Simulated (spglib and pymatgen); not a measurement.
**Nb$_{4}$CrS$_{8}$ structure problem**

Space group P6₃/mmc (No. 194); a = 6.700 Å, b = 6.700 Å, c = 12.116 Å, α = 90.00°, β = 90.00°, γ = 120.00°

```csv
atom,site,symmetry,x,y,z
Nb,6h,mm2,0.0128,0.5064,0.2500
Nb,2b,-6m2,0.0000,0.0000,0.2500
Cr,2a,-3m.,0.0000,0.0000,0.0000
S,12k,.m.,0.3321,0.1660,0.1206
S,4f,3m.,0.3333,0.6667,0.1179
```

Primitive lattice vectors (Å):
```
 6.7003   0.0000   0.0000
-3.3501   5.8026   0.0000
 0.0000   0.0000  12.1163
```

### Question
Give the reciprocal lattice vectors (with 2π) and the volume of the Brillouin zone.

### Answer
rows in 1/Å:
```
0.9377  0.5414  0.0000
0.0000  1.0828  0.0000
0.0000  0.0000  0.5186
```

Zone volume 0.5266 Å⁻³.

### Question
Reduce the Γ-centred 4×4×2 Monkhorst–Pack mesh by symmetry and time reversal: how many points are left?

### Answer
8 of 32.

### Question
Which high-symmetry points and path would a band plot use?

### Answer
One answer among several that fit: the path of Hinuma et al. (seekpath, lattice type hP2): Γ–M, M–K, K–Γ, Γ–A, A–L, L–H, H–A, L–M, H–K.

```tsv
point	k1	k2	k3
Γ	0.0000	0.0000	0.0000
M	0.5000	0.0000	0.0000
K	0.3333	0.3333	0.0000
A	0.0000	0.0000	0.5000
L	0.5000	0.0000	0.5000
H	0.3333	0.3333	0.5000
```

Structure: Materials Project mp-5306, relaxed with DFT. (spglib and pymatgen; tolerance 0.01 Å.)
